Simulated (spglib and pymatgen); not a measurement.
Space group Pnma (No. 62); a = 7.741 Å, b = 5.007 Å, c = 9.743 Å, α = β = γ = 90.00°

```json
[
 {"atom": "Ca", "site": "4c", "symmetry": ".m.", "x": "0.0254", "y": "0.2500", "z": "0.6755"},
 {"atom": "Ca", "site": "4c", "symmetry": ".m.", "x": "0.1506", "y": "0.2500", "z": "0.0696"},
 {"atom": "Hg", "site": "4c", "symmetry": ".m.", "x": "0.2468", "y": "0.2500", "z": "0.3825"}
]
```

Q: What layers does a cut along (001) meet, and what is the surface unit cell?

A: Surface mesh 5.007 Å × 7.741 Å, angle 90.0°, area 38.76 Å². The stacking repeats (up to a lateral shift) every 9.743 Å. Layers (atoms within 0.1 Å grouped), per mesh:

```csv
layer,height (Å),atoms,gap to next (Å)
1,0.00,Ca,0.57
2,0.57,Hg,0.47
3,1.03,Ca,1.36
4,2.39,Ca,0.47
5,2.85,Hg,0.57
6,3.42,Ca,1.45
7,4.87,Ca,0.57
8,5.44,Hg,0.47
9,5.90,Ca,1.36
10,7.26,Ca,0.47
11,7.73,Hg,0.57
12,8.29,Ca,1.45
```

Structure: Materials Project mp-1103139, relaxed with DFT. By spglib and pymatgen, symprec 0.01 Å.
